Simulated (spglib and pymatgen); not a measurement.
Simulated powder pattern, Cu Kα1, λ = 1.54056 Å (kinematic, ideal powder, no thermal factors, no anomalous dispersion; the 14 strongest lines at most, above 1 %, up to 2θ = 90°):

```csv
2θ (°),I/Imax (%)
37.57,25
40.80,26
42.96,100
56.66,14
67.81,16
75.77,18
80.20,2.5
82.26,19
83.71,14
88.40,2.7
```

Pick the candidate that matches the pattern.
A) NbRh3, P6₃/mmc (No. 194), a = b = 5.5236 Å, c = 4.4194 Å, α = β = 90.00°, γ = 120.00°
B) NbCo3, Pm-3m (No. 221), a = b = c = 3.6145 Å, α = β = γ = 90.00°
C) Zn3Rh, P6₃/mmc (No. 194), a = b = 5.3552 Å, c = 4.3449 Å, α = β = 90.00°, γ = 120.00°
D) Pt3Rh, Pm-3m (No. 221), a = b = c = 3.9099 Å, α = β = γ = 90.00°

A, NbRh3, P6₃/mmc (No. 194), a = b = 5.5236 Å, c = 4.4194 Å, α = β = 90.00°, γ = 120.00°

Other candidates: NbCo3, DFT-relaxed, Materials Project mp-1018021; Pt3Rh, DFT-relaxed, Materials Project mp-974395; Zn3Rh, DFT-relaxed, Materials Project mp-980200.

Structure: Materials Project mp-1186230, relaxed with DFT. Worked out with spglib and pymatgen to 0.01 Å.
